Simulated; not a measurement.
## What CaCl4 (built on the sites of a database entry of PbF4) distorts into

Aim: this structure of CaCl4 (built on the sites of a database entry of PbF4) is to be tested for unstable modes, and one is followed downhill.

Method: DFT LDA, scalar-relativistic, plane waves, norm-conserving pseudopotentials.

Most raw output is cut from this account.

The structure was built from a prototype and need not be the compound's stable phase.

## (1) The starting structure

Symmetry: I4/mmm, No. 139, tetragonal system. Conventional cell: a = 5.317 Å, b = 5.317 Å, c = 8.324 Å, α = 90.00°, β = 90.00°, γ = 90.00°. Nearest to Ca lie 6 Cl at 2.66 Å. Nearest to Cl lie 1 Ca at 2.66 Å. Nearest to Cl lie 2 Ca at 2.66 Å. Farther neighbours and most contacts between anions are not listed.

## (2) Modes at Γ

The cell comes from relaxations at this level that are not shown. The zone centre is the only wavevector solved here; it holds the modes that light can see, as far as symmetry allows. No field response is asked, since the mesh shows no gap.

The input, input.yaml:

```yaml
crystal:
  lattice:
    - [-2.6586673364, 2.6586673364, 4.1622433419]
    - [2.6586673364, -2.6586673364, 4.1622433419]
    - [2.6586673364, 2.6586673364, -4.1622433419]
  atoms:
    - { symbol: Ca, position: [0.0, 0.0, 0.0] }
    - { symbol: Cl, position: [0.3192346376, 0.3192346376, 0.0] }
    - { symbol: Cl, position: [0.6807653624, 0.6807653624, 0.0] }
    - { symbol: Cl, position: [0.5, 0.0, 0.5] }
    - { symbol: Cl, position: [0.0, 0.5, 0.5] }
kpoints:
  mp_grid: { grid: [12, 12, 12] }
hamiltonian:
  xc: lda
  pseudopotentials: { kind: nc }
scf:
  occupations: { method: methfessel_paxton, width: 0.2 }
output:
  eigenvalues: true
phonons:
  method: dfpt
```

Started as:

```bash
$ dft run input.yaml --threads 4 --pin off --max-ram 14336MiB --backend cpu --events-out ev --progress --plain --runs-dir out
```

Elapsed: 9.3 min, on 4 threads of Arm Neoverse V1, shared host; peak memory 7.6 GiB; 37 min of CPU time.

Numbers from this step:

```yaml
volume_per_atom: 23.54 Å³
gap_on_the_k_mesh: 0 eV
sum_rule_residual_before_enforcement: 6.53e-5 eV/Å²
point_group: 4/mmm
highest_optical_mode_at_the_zone_centre_no_lo_to_term: 281.9 cm⁻¹
lowest_optical_zone_centre_mode: -96.97 cm⁻¹
```

Patterns of degenerate modes are one choice out of their space. The modes at Γ (shares of kinetic energy by element, %) (negative means imaginary):

```
mode  frequency (cm⁻¹)  symmetry  Ca %  Cl %
   1             -97.0       B2u     0   100
   2             -72.8        Eg     0   100
   3             -72.8        Eg     0   100
   4             -50.2       A2u    11    89
   5             -22.6        Eu    35    65
   6             -22.6        Eu    35    65
   7               0.0  acoustic    22    78
   8               0.0  acoustic    22    78
   9               0.0  acoustic    22    78
  10             163.2        Eu     1    99
  11             163.2        Eu     1    99
  12             231.7       A2u    67    33
  13             233.1       A1g     0   100
  14             281.9        Eu    42    58
  15             281.9        Eu    42    58
```

Displacements in mode 1 (-97.0 cm⁻¹), the largest set to 1:
```
Ca1  0.00  0.00  0.00
Cl2  0.00  0.00  0.00
Cl3  0.00  0.00  0.00
Cl4  0.00  0.00 -1.00
Cl5  0.00  0.00  1.00
```

Displacements in mode 6 (-22.6 cm⁻¹), the largest set to 1:
```
Ca1  1.00  0.60  0.00
Cl2 -0.54 -0.32  0.00
Cl3 -0.54 -0.32  0.00
Cl4 -0.90  0.51  0.00
Cl5  0.85 -0.54  0.00
```

Before it was imposed, the acoustic sum rule was missed by 6.5e-5 eV/Å². Small misses are needed for a sound result but don't prove that mesh and cutoff are converged. The lowest optical mode is imaginary, 97.0i cm⁻¹, so the energy falls along it.

## (3) The mode frozen in, largest atomic shift 0 Å

The mode followed lies at Γ with frequency 97.0i cm⁻¹, the softest among the wavevectors solved. At small amplitude the distorted cell has space group no. 119 by a symmetry search on the positions. The undistorted cell that holds it gives the zero of energy on the same k mesh.

input.yaml: that of step 2 with these lines changed.

```diff
@@ -19,4 +19,4 @@
 output:
+  forces: true
+  stress: true
   eigenvalues: true
-phonons:
-  method: dfpt
```

Wall time 28 s (4 threads); peak memory 1.2 GiB.

Numbers from this step:

| Item | Value |
| --- | --- |
| pressure | 0.001944 GPa |
| energy from the undistorted cell | 0 meV/atom |

The run ends at a pressure of 0.00 GPa, with forces up to 8.2e-4 eV/Å.

## (4) The mode frozen in, largest atomic shift 0.6 Å

The atoms are moved along the unstable eigenvector, the largest shift by 0.6 Å, with the cell fixed.

input.yaml: that of step 3 with these lines changed.

```diff
@@ -9,4 +9,4 @@
     - { symbol: Cl, position: [0.6807653624, 0.6807653624, 0.0] }
-    - { symbol: Cl, position: [0.5, 0.0, 0.5] }
-    - { symbol: Cl, position: [0.0, 0.5, 0.5] }
+    - { symbol: Cl, position: [0.5720765163, 0.0720765163, 0.5] }
+    - { symbol: Cl, position: [-0.0720765163, 0.4279234837, 0.5] }
 kpoints:
```

Run time: 44 s. Hardware: 4 threads; peak memory 1.2 GiB; 2.9 min of CPU time.

This step gave:

```
pressure                         : -0.3813 GPa
energy from the undistorted cell : -67.03 meV/atom
```

The energy, extrapolated to zero smearing, is -67.03 meV/atom against the undistorted cell.

The run ends at a pressure of -0.38 GPa, with forces up to 0.21 eV/Å.

## (5) Energy along the mode, all amplitudes (two of the runs are shown above)

An imaginary frequency means negative curvature, so the energy should fall and then rise again as anharmonic terms take over.

Numbers from this step:

```
depth at the lowest point sampled  : 67.03 meV/atom
largest atomic shift at that point : 0.6 Å
```

The energy from the parent by largest atomic shift:

```
largest atomic shift (Å)  energy from the parent (meV/atom)
                   0.000                                  0
                   0.040                             -0.403
                   0.080                              -1.62
                   0.140                              -5.07
                   0.220                              -12.9
                   0.320                              -27.8
                   0.450                              -51.8
                   0.600                              -67.0
```

Displacement at unit largest shift by atom:

```
atom  x (Å)  y (Å)  z (Å)  size
 Ca1   0.00   0.00   0.00  0.00
 Cl2   0.00   0.00   0.00  0.00
 Cl3   0.00   0.00   0.00  0.00
 Cl4   0.00   0.00   1.00  1.00
 Cl5   0.00   0.00  -1.00  1.00
```

The lowest of the steps tried is the last one, at 0.6 Å, 67.0 meV/atom below the parent; the bottom of the well need not coincide with a step.

## (6) Relaxing from the distorted cell

Starting from the lowest point found, all atoms and the cell are let go, so that strain and other modes of the same symmetry can join in.

input.yaml: that of step 4 with these lines changed.

```diff
@@ -22 +22,6 @@
   eigenvalues: true
+relax:
+  adjacent_minimum: "off"
+  f_tol: 0.002
+  max_steps: 120
+  cell: { stress_tol: 0.03 }
```

Run time: 4.6 min. Hardware: 4 threads; peak memory 1.3 GiB; 18 min of CPU time.

Step by step:

```
step  energy less that of the first step (eV)  largest force component (eV/Å)  pressure (GPa)  volume (Å³)
   1                                   0.0000                          0.2119           -0.38       117.68
   2                                  -0.0807                          0.2448            0.27       115.81
   3                                  -0.1051                          0.1179            0.63       115.12
   4                                  -0.1097                          0.0852           -0.02       116.61
   5                                  -0.1119                          0.0062           -0.05       116.85
   6                                  -0.1119                          0.0017            0.00       116.72
  7*                                  -0.1120                          0.0017            0.00       116.72
```

Relaxation steps marked * repeat the geometry before them on a plane-wave basis chosen anew for their cell, so energy and pressure can jump there.

Forces are held to the 8 operations that the run works with; a distortion that breaks them can't arise in this run.

```
conventional cell, symmetrised  before  after  change
                         a (Å)   5.317  5.160  -3.0 %
                         b (Å)   5.317  5.160  -3.0 %
                         c (Å)   8.324  8.769  +5.3 %
              volume (Å³/atom)   23.54  23.34  -0.8 %
```

The atoms that moved most (Å, as changes of fractional coordinates times the final cell):

```
atom     dx     dy      dz  length
 Cl4  0.000  0.000   0.096   0.096
 Cl5  0.000  0.000  -0.096   0.096
 Cl3  0.000  0.000  -0.036   0.036
 Cl2  0.000  0.000   0.036   0.036
```

The relaxed structure:

```xyz
5
Lattice="-2.5798 2.5798 4.3843 2.5798 -2.5798 4.3843 2.5798 2.5798 -4.3843" Properties=species:S:1:pos:R:3 pbc="T T T"
Ca    0.0000    0.0000    0.0000
Cl    0.0000    0.0000    2.8351
Cl    0.0000    0.0000    5.9335
Cl    0.0000    2.5798    0.7280
Cl    2.5798    0.0000   -0.7280
```

Numbers from this step:

```
pressure        : 0.004010 GPa
volume per atom : 23.34 Å³
```

The distorted start has space group I-4m2; the relaxation ends in I-4m2.

## (7) The new phase in its own primitive cell

The relaxed structure is symmetrised, reduced to its primitive cell and relaxed tightly, as its phonons need.

input.yaml, the sections that differ from step 6:

```yaml
crystal:
  lattice:
    - [-2.5797968578, 2.5797968578, 4.3843074162]
    - [2.5797968578, -2.5797968578, 4.3843074162]
    - [2.5797968578, 2.5797968578, -4.3843074162]
  atoms:
    - { symbol: Ca, position: [0.0, 0.0, 0.0] }
    - { symbol: Cl, position: [0.3233214025, 0.3233214025, 0.0] }
    - { symbol: Cl, position: [0.6766785975, 0.6766785975, 0.0] }
    - { symbol: Cl, position: [0.583019045, 0.083019045, 0.5] }
    - { symbol: Cl, position: [0.916980955, 0.416980955, 0.5] }
kpoints:
  mp_grid: { grid: [10, 10, 10] }
relax:
  adjacent_minimum: "off"
  f_tol: 0.001
  max_steps: 60
  cell: { stress_tol: 0.01 }
# hamiltonian, scf, output: as in step 6
```

Run time: 2.5 min. Hardware: 4 threads; peak memory 1 GiB; 9.8 min of CPU time.

Step by step:

```
step  energy less that of the first step (eV)  largest force component (eV/Å)  pressure (GPa)  volume (Å³)
   1                                   0.0000                          0.0270           -0.03       116.72
   2                                  -0.0001                          0.0187           -0.01       116.67
   3                                  -0.0002                          0.0030           -0.01       116.67
   4                                  -0.0003                          0.0035            0.00       116.67
   5                                  -0.0003                          0.0003            0.00       116.67
  6*                                  -0.0003                          0.0003            0.00       116.67
```

Relaxation steps marked * repeat the geometry before them on a plane-wave basis chosen anew for their cell, so energy and pressure can jump there.

The run keeps the 8 symmetry operations that it works with, so distortions that break them were not tested.

```
conventional cell, symmetrised  before  after  change
                         a (Å)   5.160  5.156  -0.1 %
                         b (Å)   5.160  5.156  -0.1 %
                         c (Å)   8.769  8.777  +0.1 %
              volume (Å³/atom)   23.34  23.33  -0.0 %
```

The relaxed structure:

```xyz
5
Lattice="-2.5782 2.5782 4.3883 2.5782 -2.5782 4.3883 2.5782 2.5782 -4.3883" Properties=species:S:1:pos:R:3 pbc="T T T"
Ca    0.0000    0.0000    0.0000
Cl    0.0000    0.0000    2.8431
Cl    0.0000    0.0000    5.9335
Cl    0.0000    2.5782    0.7352
Cl    0.0000    2.5782    3.6531
```

This step gave:

| Item | Value |
| --- | --- |
| pressure | 6.52e-4 GPa |
| volume per atom | 23.33 Å³ |

The largest force component left is 0.32 meV/Å and the pressure is 0.001 GPa, within the tolerances set. The cell now holds 23.33 Å³/atom.

## (8) Modes of the new phase, k-mesh 10×10×10

A relaxed structure may still be a saddle point, so its zone-centre modes are computed. No field response is asked, since the mesh shows no gap.

input.yaml, the sections that differ from step 7:

```yaml
crystal:
  lattice:
    - [-2.578150291, 2.578150291, 4.3882990975]
    - [2.578150291, -2.578150291, 4.3882990975]
    - [2.578150291, 2.578150291, -4.3882990975]
  atoms:
    - { symbol: Ca, position: [0.0, 0.0, 0.0] }
    - { symbol: Cl, position: [0.3239391705, 0.3239391705, 0.0] }
    - { symbol: Cl, position: [0.6760608295, 0.6760608295, 0.0] }
    - { symbol: Cl, position: [0.5837641663, 0.0837641663, 0.5] }
    - { symbol: Cl, position: [0.9162358337, 0.4162358337, 0.5] }
output:
  eigenvalues: true
phonons:
  method: dfpt
# kpoints, hamiltonian, scf: as in step 7
# relax: removed
```

Wall time 6.6 min (4 threads); peak memory 4.9 GiB.

This step gave:

| Quantity | Value |
| --- | --- |
| sum-rule residual before enforcement | 6.81e-5 eV/Å² |
| point group | -42m |
| highest optical mode at the zone centre (no LO-TO term) | 270.7 cm⁻¹ |
| lowest optical zone-centre mode | 45.65 cm⁻¹ |

Patterns of degenerate modes are one choice out of their space. Modes at Γ, with each element's share of the kinetic energy:

```
mode  frequency (cm⁻¹)  symmetry  Ca %  Cl %
   1               0.0  acoustic    22    78
   2               0.0  acoustic    22    78
   3               0.0  acoustic    22    78
   4              45.6        B2     1    99
   5              53.4         E    30    70
   6              53.4         E    30    70
   7             106.2         E     7    93
   8             106.2         E     7    93
   9             149.0        B2    77    23
  10             191.2        A1     0   100
  11             209.0         E     6    94
  12             209.0         E     6    94
  13             216.9        A1     0   100
  14             270.7         E    35    65
  15             270.7         E    35    65
```

Displacements in mode 4 (45.6 cm⁻¹), the largest set to 1:
```
Ca1  0.00  0.00 -0.13
Cl2  0.00  0.00 -0.92
Cl3  0.00  0.00 -0.92
Cl4  0.00  0.00  1.00
Cl5  0.00  0.00  1.00
```

Displacements in mode 15 (270.7 cm⁻¹), the largest set to 1:
```
Ca1 -0.71  0.00  0.00
Cl2 -0.12  0.00  0.00
Cl3 -0.18  0.00  0.00
Cl4  0.11  0.00  0.00
Cl5  1.00  0.00  0.00
```

Before it was imposed, the acoustic sum rule was missed by 6.8e-5 eV/Å². Small misses are needed for a sound result but don't prove that mesh and cutoff are converged. The lowest optical mode is real, 45.6 cm⁻¹.

## (9) Outcome

```
unstable mode of the parent                                                      : q = (0, 0, 0), 97i cm⁻¹
depth at the lowest point sampled                                                : 67.0 meV/atom
largest atomic shift at that point                                               : 0.6 Å
space group reached (within 0.01 Å)                                              : I-4m2
energy gained over the parent (first relaxation, on the mesh of the frozen mode) : 88.6 meV/atom
volume per atom, phase reached                                                   : 23.3 Å³
lowest optical zone-centre mode, phase reached                                   : 45.6 cm⁻¹
highest optical mode at the zone centre (no LO-TO term), phase reached           : 271 cm⁻¹
```

In words: Along this mode the structure falls into I-4m2, 88.6 meV/atom below the parent. At the parent's cell the well is 67.03 meV/atom deep on the steps tried, with its lowest point at a shift of 0.6 Å. That is the last step tried, so the steps alone don't bracket the bottom of the well. Relaxing atoms and cell changes the gain by +21.56 meV/atom against the lowest step (energies at zero smearing). The new phase has no imaginary mode at the zone centre of its cell; other wavevectors were not checked. Of the 2 patterns followed to their end from this parent, this one ends 214 meV/atom above the lowest, C2/m. Each path keeps the symmetry of its pattern, so a lower phase may lie along a pattern not tried. With no gap, or one that is small against the smearing, the frequencies hang on the k mesh and the smearing, most of all near Kohn anomalies. A semilocal functional can close a gap that the real compound would have, so the metallic treatment may be an artefact of the level. The starting cell was built on a prototype and not taken from a measurement, so the phase need not exist.

[Logs are printed without paths, hosts, clocks, repeated set-up lines and the standing remarks that a program may print on its own settings, such as how far it seeks lower states.]

[Hosts, paths, dates, database ids (printed as entryN), source tags and the programs' standing remarks are cut or masked in the printed files.]
